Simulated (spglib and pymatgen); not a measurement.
La₇Pt₃ in P6₃mc

Space group P6₃mc (No. 186); a = b = 10.3427 Å, c = 6.6220 Å, α = β = 90.00°, γ = 120.00°

```
atom  site  symmetry       x       y       z
----  ----  --------  ------  ------  ------
La      2b       3m.  0.6667  0.3333  0.4648
La      6c       .m.  0.2531  0.1265  0.2447
La      6c       .m.  0.0728  0.5364  0.4360
Pt      6c       .m.  0.1884  0.3768  0.1954
```

Question: What layers does a cut along (110) meet, and what is the surface unit cell?

Answer: Surface mesh 6.622 Å × 17.914 Å, angle 90.0°, area 118.63 Å². The stacking repeats (up to a lateral shift) every 5.171 Å. Layers (atoms within 0.1 Å grouped), per mesh:

| layer | height (Å) | atoms | gap to next (Å) |
|---|---|---|---|
| 1 | 0.03 | La4 | 0.26 |
| 2 | 0.29 | Pt2 | 0.67 |
| 3 | 0.96 | Pt2 | 0.26 |
| 4 | 1.22 | La4 | 1.99 |
| 5 | 3.21 | La6 Pt2 | 1.99 |

The structure is the DFT-relaxed one (GGA, GGA+U or r2SCAN) of Materials Project entry mp-1189501. By spglib and pymatgen, symprec 0.01 Å.
